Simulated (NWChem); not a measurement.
```
           SMILES    formula  geometry optimised at
-  --------------  ---------  ---------------------
A    Cc1ccc(O)cc1      C7H8O    PBE-D3(BJ)/def2-SVP
B  C=C(Cl)[SiH2]F  C2H4ClFSi          PBE0/def2-SVP
C  F[SiH2]/C=C\Cl  C2H4ClFSi          PBE0/def2-SVP
D  C=C(F)[SiH2]Cl  C2H4ClFSi          PBE0/def2-SVP
```

**Question.** Rank by solvation free energy in water, lowest first, as NWChem gives it at PBE0/def2-SVP with SMD on gas-phase geometries. Flexible species stand in one conformer each, which need not be the lowest.

**Answer.** A (-5.4 kcal/mol), C (0.8 kcal/mol), B (1.5 kcal/mol), D (2.1 kcal/mol)
